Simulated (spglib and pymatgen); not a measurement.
# Ho4Ga16Co3 in P4/mmm

Space group P4/mmm (No. 123); a = 5.9524 Å, b = 5.9524 Å, c = 10.9527 Å, α = 90.00°, β = 90.00°, γ = 90.00°

```tsv
atom	site	symmetry	x	y	z
Ho	4i	2mm.	0.0000	0.5000	0.1951
Ga	2h	4mm	0.5000	0.5000	0.2189
Ga	2g	4mm	0.0000	0.0000	0.1949
Ga	4j	m.2m	0.2189	0.2189	0.0000
Ga	8r	..m	0.2505	0.2505	0.3846
Co	2e	mmm.	0.0000	0.5000	0.5000
Co	1c	4/mmm	0.5000	0.5000	0.0000
```

The cell is strained by -2 % along [100]; perpendicular directions and fractional coordinates are kept.

Q: What space group results, and how do the sites split?

A: Orthorhombic, point group mmm (order 8, from 16), Pearson symbol oP23. (No energy is implied.) Sites in one of the equivalent settings:

Space group Pmmm (No. 47); a = 5.8333 Å, b = 5.9524 Å, c = 10.9527 Å, α = 90.00°, β = 90.00°, γ = 90.00°

| atom | site | symmetry | x | y | z |
|---|---|---|---|---|---|
| Ho | 2s | mm2 | 0.5000 | 0.0000 | 0.1951 |
| Ho | 2r | mm2 | 0.0000 | 0.5000 | 0.1951 |
| Ga | 2t | mm2 | 0.5000 | 0.5000 | 0.2189 |
| Ga | 2q | mm2 | 0.0000 | 0.0000 | 0.1949 |
| Ga | 4y | ..m | 0.2189 | 0.2189 | 0.0000 |
| Ga | 8A | 1 | 0.2505 | 0.2505 | 0.3846 |
| Co | 1d | mmm | 0.5000 | 0.0000 | 0.5000 |
| Co | 1g | mmm | 0.0000 | 0.5000 | 0.5000 |
| Co | 1f | mmm | 0.5000 | 0.5000 | 0.0000 |

Coordinates from mp-978039 of the Materials Project (computed, not measured). By spglib and pymatgen, symprec 0.01 Å.
